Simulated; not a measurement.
Planning a run of the program on YPO4 (I4_1/amd). The input:

```yaml
crystal:
  lattice:
    - [-3.44735, 3.44735, 3.0138]
    - [3.44735, -3.44735, 3.0138]
    - [3.44735, 3.44735, -3.0138]
  atoms:
    - { symbol: "Y", position: [0.75, 0.25, 0.5] }
    - { symbol: "Y", position: [0.0, 0.0, 0.0] }
    - { symbol: P, position: [0.5, 0.5, 0.0] }
    - { symbol: P, position: [0.25, 0.75, 0.5] }
    - { symbol: O, position: [0.1661, 0.3408, 0.8253] }
    - { symbol: O, position: [0.0908, 0.7655, 0.6747] }
    - { symbol: O, position: [0.5155, 0.3408, 0.1747] }
    - { symbol: O, position: [0.0908, 0.4161, 0.3253] }
    - { symbol: O, position: [0.5839, 0.9092, 0.6747] }
    - { symbol: O, position: [0.6592, 0.8339, 0.1747] }
    - { symbol: O, position: [0.2345, 0.9092, 0.3253] }
    - { symbol: O, position: [0.6592, 0.4845, 0.8253] }
kpoints:
  mp_grid: { grid: [8, 8, 8] }
hamiltonian:
  xc: r2scan
  pseudopotentials: { kind: paw, paw: { folder: soft_1 } }
scf:
  occupations: { method: fixed }
gw:
  n_empty_bands: 98
  ecut_chi: 110
  qp_bands: [v1, c1]
  qp_kpoints: []
  bse:
    transition_bands: [v4, c2]
    qp_source: scissors
    spin: singlet
    broadening: 0.05
    e_max: 12
    de: 0.1
    n_excitons: 8
    scissors: 2.252
```

The database entry behind the starting cell differs from later determinations by our own check (impure mineral, about 0.2 % long), so it need not match the best structure at ambient conditions.

```sh
dft run input.yaml --threads 24 --pin off --max-ram 110592MiB --backend cuda --events-out ev --progress --plain --runs-dir out --devices 1 --max-vram 157GiB
```

**Question.** How long will it take on 1 × NVIDIA GB200 with 24 threads of Arm Neoverse V2, shared host, and how much memory?

It took 36 s; on shared hardware allow 18 s to 72 s. Peak host memory was 4.5 GiB. The sizes that set the cost: 3683 plane waves a state, 59 irreducible k points, 138 bands summed, 365 plane waves in the screening, 4096 rows in the electron-hole matrix and 8 SCF cycles.

The kernel grows as the square of the matrix size, and full diagonalisation as its cube.

[Paths, hosts, dates, memory and timing lines, banners, echoed tables and standing remarks are left out of the program output.]

[Logs are printed without paths, hosts, clocks, repeated set-up lines and the standing remarks that a program may print on its own settings, such as how far it seeks lower states.]

[Runs of the session that timed out or met a known fault of the program may be left out.]

[Cells called generated may have been cut or substituted from an entry of the Crystallography Open Database or the Materials Project.]

[Hosts, paths, dates, database ids (printed as entryN), source tags and the programs' standing remarks are cut or masked in the printed files.]
